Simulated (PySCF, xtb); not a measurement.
hydroxy(silylmethyl)silane (CH₈OSi₂), SMILES O[SiH2]C[SiH3]. One conformer was computed; it need not be the lowest.

Harmonic wavenumbers (cm⁻¹) from xtb with GFN2-xTB at its own minimum, in rising order: 53, 109, 140, 210, 255, 468, 497, 513, 611, 686, 719, 747, 769, 782, 791, 797, 812, 823, 889, 1020, 1138, 1460, 2220, 2224, 2252, 2258, 2327, 2956, 2972, 3674.

What does r2SCAN-D4/def2-SVP in PySCF give at its own minimum? (Estimate from the structure and the level; the computed values follow.)

49, 120, 132, 190, 260, 455, 543, 552, 691, 714, 758, 823, 842, 891, 902, 937, 946, 951, 955, 1017, 1068, 1372, 2190, 2217, 2220, 2222, 2252, 3033, 3101, 3889. Paired by order, the mean absolute difference is 63 cm⁻¹ and the zero-point energies are 50.3 and 51.9 kcal/mol.
